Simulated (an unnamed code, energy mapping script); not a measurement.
# ReAg2Cl6 monolayer: exchange couplings from total energies (strain in the plane to area × 0.94)

Wanted: the magnetic order of ReAg2Cl6 monolayer, its couplings and an estimate of its ordering temperature, by PBE+U (1.65 eV).

Main program and level: unnamed code; PBE with U = 1.65 eV on Re d, ortho-atomic projectors; plane waves, U on orthogonalised atomic orbitals unless named otherwise, collinear spin, no spin–orbit coupling.

## (1) The starting structure

The cell holds 9 atoms: 1 Re, 6 Cl and 2 Ag. Cell: a = 6.373 Å, b = 6.373 Å, c = 17.717 Å, α = 90.0°, β = 90.0°, γ = 120.0°. It derives from ReAg2Cl6. one layer cut from the bulk crystal, unrelaxed, 15 A of vacuum. Vacuum lies along c.

This cell differs from the given one by: strain in the plane to area × 0.94. Atoms follow the cell and are not relaxed.

A Hubbard U penalises fractional filling of the shell. It raises the cost of virtual hops to the neighbours, so couplings that rest on such hops usually weaken.

## (2) One set of occupation matrices for all orders

A corrected shell can settle in several orbital fillings. One parallel run, with an occupation width a fifth wider than the orders use, therefore is to supply the occupation matrices. All orders start from them.

input.yaml

```yaml
crystal:
  lattice:
    - [6.3730509206, 0.0, 0.0]
    - [-3.1865254608, 5.5192239966, 0.0]
    - [0.0, 0.0, 17.717371]
  atoms:
    - { symbol: Re, position: [0.0, 0.0, 0.5], spin: 2.0 }
    - { symbol: Cl, position: [0.266255333, 0.312877667, 0.576687] }
    - { symbol: Cl, position: [0.046622333, 0.733744667, 0.576687] }
    - { symbol: Cl, position: [0.687122333, 0.953377667, 0.576687] }
    - { symbol: Cl, position: [0.733744667, 0.687122333, 0.423313] }
    - { symbol: Cl, position: [0.953377667, 0.266255333, 0.423313] }
    - { symbol: Cl, position: [0.312877667, 0.046622333, 0.423313] }
    - { symbol: Ag, position: [0.333333333, 0.666666667, 0.43609] }
    - { symbol: Ag, position: [0.666666667, 0.333333333, 0.56391] }
magnetization:
  spin_polarized: true
kpoints:
  mp_grid: { grid: [5, 5, 1] }
hamiltonian:
  xc: pbe
  hubbard:
    sites: [{ species: Re, l: d, u_eff: 1.65 }]
    projectors: ortho-atomic
scf:
  occupations: { method: fermi_dirac, width: 0.048 }
output:
  eigenvalues: true
```

Launch:

```bash
> dft run input.yaml --threads 4 --pin off --max-ram 8192MiB --backend cpu --events-out ev --progress --plain --runs-dir out
```

Numbers of over 12 decimals in the logs are rounded to 6 here.

Log:

```text
Engine: dft, aarch64-unknown-linux-gnu
Pseudopotentials: kind: paw
Pseudopotential: Re, paw, valence charge 15, recommended cutoff 420 eV (normal), Re.paw
Pseudopotential: Cl, paw, valence charge 7, recommended cutoff 420 eV (normal), Cl.paw
Pseudopotential: Ag, paw, valence charge 19, recommended cutoff 420 eV (normal), Ag.paw
Functional definition: PBE
  parameter kappa = 0.804
  parameter beta = 0.066725
  exchange = pbe_x(kappa = kappa, mu = beta*pi^2/3)
  correlation = pbe_c(beta = beta)
Crystal: 9 atoms, lattice volume = 623.196 Å³
Basis set: ecut = 420 eV, 12251 PW (Γ)
Bands: 59, of which v1, the nominal top of the filled ones, is band 48 counted from 1 (47 counted from 0)
Symmetry: 6 space group operations
Space group: P-3 (ITA 147), of the structure as read, at distance tolerance 8.5e-5 Å
Magnetic group: BNS 147.13 (UNI 1243), of the structure as read, at distance tolerance 8.5e-5 Å
k-points: 5 of 25
Non-local potential: Re, projectors of the file, l = 0: 3, l = 1: 2, l = 2: 2, l = 3: 1
Non-local potential: Cl, projectors of the file, l = 0: 2, l = 1: 2, l = 2: 2
Non-local potential: Ag, projectors of the file, l = 0: 3, l = 1: 2, l = 2: 2, l = 3: 1
PAW form: soft (Blöchl's): semilocal exchange-correlation on the pseudo side does not see the compensation charge
PAW one-centre angular grid: Re, 590 points (default); XC on 64 Gauss nodes
PAW one-centre angular grid: Cl, 110 points (default); XC on 64 Gauss nodes
PAW one-centre angular grid: Ag, 590 points (default); XC on 64 Gauss nodes
Initial density: superposition of atomic densities (neutral atoms: chi_scale 0, normalization atom)
Starting moments: Σ|m| = 2 μB on 1 of 9 sites
Initial wavefunctions: pseudopotential atomic-orbital guess
Functional: x = pbe(κ = 0.804, μ = 0.219515), c = pbe(β = 0.066725)
SCF iter   1: F=—  HF=-32529.461280 eV  |F-HF|=—  |Δ(HF+E_count)|=         —  Δρ=1.50e-2 (↑1.50e-2 ↓1.28e-2)  dr2=3.29e0  dr2_m=5.62e-1  M=2.997 μB ∫|m|=3.115 μB  β_m=1.00  ethr=3.10e-3  ⟨swp⟩=9.3  Hψ=2678  notcnv=0  defer=2
preconditioner: auto → Resta (q_TF=auto, 1.994 Å⁻¹)  ε∞=2.5  [insulator: Δε(μ)=0.531 eV  Ē_g=10.086 eV  σ=0.048 eV  W_gap=0.99  n_scr=70 (ndim 8)  ℏωp=12.5 eV  f_vac=0.652  D(μ)=0.06/eV (n_scr^D=0)  ε∞_Penn≈2.5  vacuum switching on, ρ_ref=7.4e-3 e/Å³]
spin=Collinear: Resta preconditioning applied to the charge; magnetization (m = ρ↑ − ρ↓) channel mixes plain (no charge-response kernel on spin).
SCF iter   2: F=—  HF=-32529.348243 eV  |F-HF|=—  |Δ(HF+E_count)|=   1.13e-1  Δρ=5.66e-3 (↑5.66e-3 ↓5.58e-3)  dr2=7.59e-1  dr2_m=7.61e-3  M=3.000 μB ∫|m|=3.238 μB  β_m=1.00  ethr=3.10e-3  ⟨swp⟩=2.0  Hψ=1075  notcnv=0  defer=55
[...]
SCF iter  11: F=-32529.314750 eV  HF=-32529.314751 eV  |F-HF|=1.86e-8  |Δ(HF+E_count)|=   7.20e-8  Δρ=1.65e-6 (↑1.35e-6 ↓1.65e-6)  dr2=3.49e-8  dr2_m=6.82e-9  M=3.000 μB ∫|m|=3.233 μB  β_m=0.73  ethr=1.05e-10  ⟨swp⟩=17.5  Hψ=2344  notcnv=0
SCF iter  12: F=-32529.314751 eV  HF=-32529.314751 eV  |F-HF|=1.82e-11  |Δ(HF+E_count)|=   6.35e-9  Δρ=3.78e-7 (↑3.78e-7 ↓3.74e-7)  dr2=1.02e-9  dr2_m=5.62e-10  M=3.000 μB ∫|m|=3.233 μB  ethr=3.67e-11  ⟨swp⟩=1.0  Hψ=1530  notcnv=0
SCF 1 converged in 12 iterations: F = -32529.314751 eV  dr2 = 1.02e-9
[...]
Starting moments: Σ|m| = 2 μB on 1 of 9 sites; this step starts from the density that it was given
[...]
spin=Collinear: Resta preconditioning applied to the charge; magnetization (m = ρ↑ − ρ↓) channel mixes plain (no charge-response kernel on spin).
[...]
SCF 2 converged in 5 iterations: F = -32529.314751 eV  dr2 = 1.73e-9
an SCF from another whole filling of 1 corrected shell (1 electron), with the run's symmetry operations kept, reached no lower state that the run goes on to. This is no proof of a minimum. Whole fillings of corrected shells: 1 of 1 tried, 0 with no close
SCF converged after 12 iterations
Magnetization: 3.0000 μB (49.0000 up, 46.0000 down)
Absolute magnetization: 3.2294 μB (∫|ρ↑−ρ↓|, with the PAW one-centre terms)
Spin contamination: 0.0129 ħ² per cell (⟨S²⟩ above its minimum at these occupations)
Per-site moments (μB) at R_I (Å): [(1.681826, 0.951243), (0.050304, 0.951243), (0.050304, 0.951243), (0.050304, 0.951243), (0.050304, 0.951243), (0.050304, 0.951243), (0.050304, 0.951243), (0.028900, 1.031041), (0.028900, 1.031041)]
Free energy (F): -32529.314751 eV
Harris-Foulkes:  -32529.314751 eV  (|F-HF|=1.82e-11)
Internal energy: -32529.314750 eV  (E = F + TS)
E sigma→0 (E₀):  -32529.314750 eV
Entropy (-TS):   -0.000000 eV (-0.000 meV/atom)
Fermi energy:    -1.410212 eV
--- Per-component energies (eV) ---
  E_band       = -1957.771177
  E_kinetic    = 2568.377505
  E_local      = -48663.585157  (includes V_loc(G=0)·N_el)
  E_nonlocal   = 388.919616
  E_hartree    = 23103.939675
  E_xc         = -1412.417054
  E_vxc        = -1500.527944  (∫ρ·V_xc dr)
  E_hubbard    = 1.302875  (on-site DFT+U / exact-exchange correction)
  E_vhub       = -1.827672  (the Hubbard potential's part of the band-sum identity)
  E_paw        = -20425.377489  (= ΣΔE_a)
  E_vpaw       = -957.007368  (= ΣTr[D̂ρ^β])
  E_aug_tail   = 0.001094  (compensation charges beyond the density's cutoff)
  E_ewald      = 11909.524186
  E_smearing   = -0.000000  (= −TS)
  E_closure    = -0.000000  (closes the sum)
  Σ components = -32529.314751   (vs F -32529.314751, Δ=0.00e0)
--- Band table (eV; the first three rows and the last of 10) ---
  k-point 0 ↑: bands = [... 44 lower, -2.9290, -2.9138, -2.9138, -2.3843, -2.3843, 1.2671, 1.6311, 1.6311, ... 7 higher]
  k-point 1 ↑: bands = [... 44 lower, -2.9180, -2.8544, -2.6449, -2.3749, -2.2905, 1.3416, 1.4985, 1.6894, ... 7 higher]
  k-point 2 ↑: bands = [... 44 lower, -3.0748, -2.9834, -2.6944, -2.3224, -2.1116, 1.2706, 1.4214, 2.3113, ... 7 higher]
  k-point 4 ↓: bands = [... 44 lower, -3.0626, -2.7595, -0.6297, -0.3195, -0.1554, 1.8947, 2.0070, 2.6562, ... 7 higher]
Occupation matrices written to <dir>
```

Run time: 34 s. Hardware: 4 threads of Arm Neoverse V1, shared host; peak memory 1.6 GiB; 2.2 min of CPU time.

This step gave:

* final state: ferromagnetic
* electrons in the corrected shells: 5.374 e
* largest moment: 1.682 μB

## (3) Parallel start in cell A (18 atoms)

The parallel order is the zero of energy for this cell and mesh.

input.yaml

```yaml
crystal:
  lattice:
    - [6.3730509206, 0.0, 0.0]
    - [-6.3730509216, 11.0384479933, 0.0]
    - [0.0, 0.0, 17.717371]
  atoms:
    - { symbol: Re, position: [0.0, 0.0, 0.5], spin: 2.0 }
    - { symbol: Re, position: [0.0, 0.5, 0.5], spin: 2.0 }
    - { symbol: Cl, position: [0.266255333, 0.156438834, 0.576687] }
    - { symbol: Cl, position: [0.266255333, 0.656438834, 0.576687] }
    - { symbol: Cl, position: [0.046622333, 0.366872334, 0.576687] }
    - { symbol: Cl, position: [0.046622333, 0.866872333, 0.576687] }
    - { symbol: Cl, position: [0.687122333, 0.476688834, 0.576687] }
    - { symbol: Cl, position: [0.687122333, 0.976688834, 0.576687] }
    - { symbol: Cl, position: [0.733744667, 0.343561166, 0.423313] }
    - { symbol: Cl, position: [0.733744667, 0.843561166, 0.423313] }
    - { symbol: Cl, position: [0.953377667, 0.133127666, 0.423313] }
    - { symbol: Cl, position: [0.953377667, 0.633127666, 0.423313] }
    - { symbol: Cl, position: [0.312877667, 0.023311166, 0.423313] }
    - { symbol: Cl, position: [0.312877667, 0.523311166, 0.423313] }
    - { symbol: Ag, position: [0.333333333, 0.333333334, 0.43609] }
    - { symbol: Ag, position: [0.333333333, 0.833333333, 0.43609] }
    - { symbol: Ag, position: [0.666666667, 0.166666666, 0.56391] }
    - { symbol: Ag, position: [0.666666667, 0.666666667, 0.56391] }
magnetization:
  spin_polarized: true
kpoints:
  mp_grid: { grid: [5, 3, 1] }
hamiltonian:
  xc: pbe
  hubbard:
    sites:
      - { species: Re, l: d, u_eff: 1.65 }
      - { site: 0, l: d, u_eff: 1.65, starting_ns: [{ spin: up, occupation_matrix: re1_major }, { spin: down, occupation_matrix: re1_minor }] }
      - { site: 1, l: d, u_eff: 1.65, starting_ns: [{ spin: up, occupation_matrix: re1_major }, { spin: down, occupation_matrix: re1_minor }] }
    projectors: ortho-atomic
    occupation_matrices:
      re1_major:
        matrix:
          - [0.98, 0.0, 0.0, 0.0, 0.0]
          - [0.0, 0.626, 0.0, -0.223, -0.089]
          - [0.0, 0.0, 0.626, -0.089, 0.223]
          - [0.0, -0.223, -0.089, 0.814, 0.0]
          - [0.0, -0.089, 0.223, 0.0, 0.814]
      re1_minor:
        matrix:
          - [0.239, 0.0, 0.0, 0.0, 0.0]
          - [0.0, 0.35, 0.0, 0.077, 0.026]
          - [0.0, 0.0, 0.35, 0.026, -0.077]
          - [0.0, 0.077, 0.026, 0.287, 0.0]
          - [0.0, 0.026, -0.077, 0.0, 0.287]
scf:
  occupations: { method: fermi_dirac, width: 0.04 }
output:
  eigenvalues: true
```

Log:

```text
[...]
Crystal: 18 atoms, lattice volume = 1246.392 Å³
Basis set: ecut = 420 eV, 24439 PW (Γ)
Bands: 117, of which v1, the nominal top of the filled ones, is band 95 counted from 1 (94 counted from 0)
Symmetry: 4 space group operations
[...]
k-points: 8 of 15
[...]
Starting moments: Σ|m| = 4 μB on 2 of 18 sites
[...]
SCF iter   1: F=—  HF=-65059.562966 eV  |F-HF|=—  |Δ(HF+E_count)|=         —  Δρ=1.53e-2 (↑1.53e-2 ↓1.28e-2)  dr2=6.78e0  dr2_m=1.15e0  M=6.000 μB ∫|m|=6.152 μB  β_m=1.00  ethr=3.10e-3  ⟨swp⟩=6.2  Hψ=7503  notcnv=0  defer=137
[...]
SCF iter  12: F=-65058.629544 eV  HF=-65058.629544 eV  |F-HF|=3.42e-10  |Δ(HF+E_count)|=   5.63e-8  Δρ=3.29e-7 (↑3.29e-7 ↓2.98e-7)  dr2=2.97e-9  dr2_m=3.05e-10  M=6.000 μB ∫|m|=6.465 μB  ethr=5.26e-11  ⟨swp⟩=18.3  Hψ=7485  notcnv=0
SCF 1 converged in 12 iterations: F = -65058.629544 eV  dr2 = 2.97e-9
[...]
SCF converged after 12 iterations
Magnetization: 6.0000 μB (98.0000 up, 92.0000 down)
Absolute magnetization: 6.4588 μB (∫|ρ↑−ρ↓|, with the PAW one-centre terms)
[...]
Per-site moments (μB) at R_I (Å): [(1.681811, 0.951243), (1.681811, 0.951243), (0.050309, 0.951243), (0.050309, 0.951243), (0.050308, 0.951243), (0.050308, 0.951243), (0.050307, 0.951243), (0.050307, 0.951243), (0.050309, 0.951243), (0.050309, 0.951243), (0.050308, 0.951243), (0.050308, 0.951243), (0.050307, 0.951243), (0.050307, 0.951243), (0.028900, 1.031041), (0.028900, 1.031041), (0.028900, 1.031041), (0.028900, 1.031041)]
Free energy (F): -65058.629544 eV
[...]
Internal energy: -65058.629544 eV  (E = F + TS)
E sigma→0 (E₀):  -65058.629544 eV
Entropy (-TS):   -0.000000 eV (-0.000 meV/atom)
Fermi energy:    -1.414936 eV
[...]
--- Specified on-site occupations, and those of the state reported ---
  electrons in the specified blocks: 10.7460 specified, 10.7477 found
  site 0 (l=d) ↑: largest change of an orbital's occupation 0.0009; electrons 3.8600 specified, 3.8616 found; spectral distance 0.0009
[...]
site 0 (l=d) ↓: largest change of an orbital's occupation 0.0005; electrons 1.5130 specified, 1.5123 found; spectral distance 0.0005
[...]
--- Band table (eV; the first three rows and the last of 16) ---
  k-point 0 ↑: bands = [... 91 lower, -2.9138, -2.9138, -2.6831, -2.3843, -2.3843, -2.3167, -2.0831, 1.2671, ... 18 higher]
  k-point 1 ↑: bands = [... 91 lower, -2.8482, -2.6990, -2.6494, -2.3852, -2.3326, -2.3188, -2.1598, 1.2668, ... 18 higher]
  k-point 2 ↑: bands = [... 91 lower, -2.8544, -2.6449, -2.5346, -2.3882, -2.3749, -2.2905, -2.1436, 1.2686, ... 18 higher]
  k-point 7 ↓: bands = [... 91 lower, -2.7457, -0.5566, -0.5485, -0.3893, -0.3284, -0.1871, -0.1588, 1.7687, ... 18 higher]
Occupation matrices written to <dir>
```

Wall time 47 s (4 threads); peak memory 4.3 GiB; 3.1 min of CPU time.

Spin moment in the sphere by atom:

| atom | spin moment in the sphere (μB) |
| --- | --- |
| Re1 | 1.68 |
| Re2 | 1.68 |
| Cl3 | 0.05 |
| Cl4 | 0.05 |
| Cl5 | 0.05 |
| Cl6 | 0.05 |
| Cl7 | 0.05 |
| Cl8 | 0.05 |
| Cl9 | 0.05 |
| Cl10 | 0.05 |
| Cl11 | 0.05 |
| Cl12 | 0.05 |
| Cl13 | 0.05 |
| Cl14 | 0.05 |
| Ag15 | 0.03 |
| Ag16 | 0.03 |
| Ag17 | 0.03 |
| Ag18 | 0.03 |

The run ends ferromagnetic.

[end of part 1 of 2]

[Logs and program files are shortened in this print: banners, set-up blocks, solver, clock and traceback lines can be left out without a mark of their own.]

[Logs are printed without paths, hosts, clocks, repeated set-up lines and the standing remarks that a program may print on its own settings, such as how far it seeks lower states.]

[Hosts, paths, dates, database ids (printed as entryN), source tags and the programs' standing remarks are cut or masked in the printed files.]

[Where a cell is said to come from a database of computed structures, the database is the Materials Project.]
